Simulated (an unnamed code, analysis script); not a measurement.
# FeSb: energy and field at fixed moment, checked by hand

Runs at fixed total moment give both an energy and the field that holds the moment. Check by hand that one is the integral of the other for FeSb, and predict a withheld energy.

Main program and level: unnamed code; PBEsol, PAW set soft_1 (files made for PBE).

The database entry behind the starting cell differs from later determinations by our own check (0.1 to 0.3 % short, probably kX units), so it need not match the best structure at ambient conditions.

## 1. The structure

Symmetry: P6_3/mmc, No. 194, hexagonal system. The conventional cell has a = 4.060 Å, b = 4.060 Å, c = 5.130 Å, α = 90.00°, β = 90.00°, γ = 120.00°. Nearest to Fe lie 2 Fe at 2.56 Å and 6 Sb at 2.67 Å. Sb has 6 Fe at 2.67 Å nearest. Farther neighbours are not listed.

The cell of this run holds 4 atoms, 2 of them with a starting moment; values «a cell» refer to the cell of the run in question.

## 2. One of the runs

input.yaml reads:

```yaml
crystal:
  lattice:
    - [4.06, 0.0, 0.0]
    - [-2.03, 3.5160631394, 0.0]
    - [0.0, 0.0, 5.13]
  atoms:
    - { symbol: Fe, position: [0.0, 0.0, 0.0], spin: 0.2155 }
    - { symbol: Fe, position: [0.0, 0.0, 0.5], spin: 0.2155 }
    - { symbol: Sb, position: [0.3333333333, 0.6666666667, 0.25] }
    - { symbol: Sb, position: [0.6666666667, 0.3333333333, 0.75] }
magnetization:
  spin_polarized: true
  initial_magnetization: 0.431
  spin_locking: { lock_magnetization: hard }
kpoints:
  mp_grid: { grid: [11, 11, 8] }
hamiltonian:
  xc: pbesol
  pseudopotentials: { kind: paw, paw: { folder: soft_1 }, xc_functional: pbe }
scf:
  occupations: { method: fermi_dirac, width: 0.05 }
  max_iter: 120
  convergence: { dr2_threshold: 1.0e-08 }
  lower_state_search: "off"
basis:
  ecutwfc: 420.0
```

On the command line:

```
$ dft run input.yaml --threads 1 --pin off --max-ram 2560MiB --backend cpu --events-out ev --progress --plain --runs-dir out
```

Numbers of over 12 decimals in the logs are rounded to 6 here.

The program printed:

```text
Engine: dft, aarch64-unknown-linux-gnu
Pseudopotentials: kind: paw
Pseudopotential: Fe, paw, valence charge 16, recommended cutoff 420 eV (normal), soft_1/Fe.paw
Pseudopotential: Sb, paw, valence charge 15, recommended cutoff 420 eV (normal), soft_1/Sb.paw
Functional definition: PBEsol
  exchange = pbesol_x
  correlation = pbesol_c
Crystal: 4 atoms, lattice volume = 73.232 Å³
[...]
E_nonlocal   = 1370.371931
  E_hartree    = 3387.901808
  E_xc         = -415.020633
  E_vxc        = -463.972061  (∫ρ·V_xc dr)
  E_paw        = -11643.594696  (= ΣΔE_a)
  E_vpaw       = -1375.005478  (= ΣTr[D̂ρ^β])
  E_aug_tail   = -0.001704  (compensation charges beyond the density's cutoff)
  E_ewald      = -7348.979566
  E_core_change = 1.022114  (= ΣΔE_core)
  E_smearing   = -0.050575  (= −TS)
  E_closure    = -0.000000  (closes the sum)
  Σ components = -21713.666748   (vs F -21713.666748, Δ=0.00e0)
[key lines of the parts left out:]
SCF converged after 15 iterations
Magnetization: 0.4310 μB (31.2155 up, 30.7845 down)
Free energy (F): -21713.666748 eV
Fermi energy:    14.114947 (↑ 13.989073, ↓ 14.240822) eV
```

It took 33 s on 1 thread of Arm Neoverse V1, shared host; peak memory 0.52 GiB.

## 3. The table

The runs differ in the fixed total moment M alone. Energies count from a run without spin. The field is B = (E_F↑ − E_F↓)/2μB.

| M (μB a cell) | E (meV a cell) | B (T) |
| --- | --- | --- |
| 0.431 | -29.05 | -2175 |
| 0.861 | -96.82 | -3018 |
| 1.292 | -171.54 | -2908 |
| 1.723 | -237.91 | -2315 |
| 2.153 | ? | -1621 |
| 2.584 | -316.53 | -681 |
| 3.015 | -324.11 | 61 |
| 3.446 | -312.05 | 973 |
| 3.876 | -272.49 | 2097 |

Wanted: E at M = 2.153 μB.

## 4. The relation

Moving δN electrons from the down to the up channel costs (E_F↑ − E_F↓) δN and raises M by 2 μB δN, so dE/dM = (E_F↑ − E_F↓)/2μB = B, and one tesla is 0.05788 meV per μB. Between neighbours the trapezoid rule gives ΔE ≈ ½ (B₁ + B₂) ΔM × 0.05788:

| from M | to M | ΔE by the rule (meV) | ΔE of the runs (meV) |
| --- | --- | --- | --- |
| 0.431 | 0.861 | -64.62 | -67.77 |
| 0.861 | 1.292 | -73.91 | -74.72 |
| 1.292 | 1.723 | -65.15 | -66.37 |
| 1.723 | 2.153 | -48.98 | ? |
| 2.153 | 2.584 | -28.71 | ? |
| 2.584 | 3.015 | -7.73 | -7.57 |
| 3.015 | 3.446 | 12.91 | 12.05 |
| 3.446 | 3.876 | 38.21 | 39.57 |

So E(2.153) ≈ -237.91 + ½ × (-2315 + -1621) × 0.43 × 0.05788 = -286.9 meV.

## 5. Where the field vanishes

B changes sign from negative to positive between 2.584 and 3.015 μB, a minimum of E. Linear interpolation puts B = 0 at M = 2.584 + 681 × 0.431 / 742 = 2.98 μB.

## 6. Results

| Item | Value |
| --- | --- |
| predicted energy | -287 meV |
| computed energy | -286 meV |
| moment at B = 0, by hand and by a free run | 2.98 and 2.98 μB |

What this shows: The rule predicts -286.9 meV, and the run gave -286.5 meV; the trapezoid rule takes B as linear between the points. A free run settled at 2.98 μB, against 2.98 μB by hand. Only parallel starts were used; spin–orbit coupling and spin fluctuations are left out. Energies are free energies at a smearing of 0.05 eV, and with partly filled levels differences shift, at times strongly, as the smearing goes to zero. In doubt: the program's search for lower states was switched off, so a lower magnetic state than those reached may exist.

[Logs and program files are shortened in this print: banners, set-up blocks, solver, clock and traceback lines can be left out without a mark of their own.]

[Logs are printed without paths, hosts, clocks, repeated set-up lines and the standing remarks that a program may print on its own settings, such as how far it seeks lower states.]

[Hosts, paths, dates, database ids (printed as entryN), source tags and the programs' standing remarks are cut or masked in the printed files.]
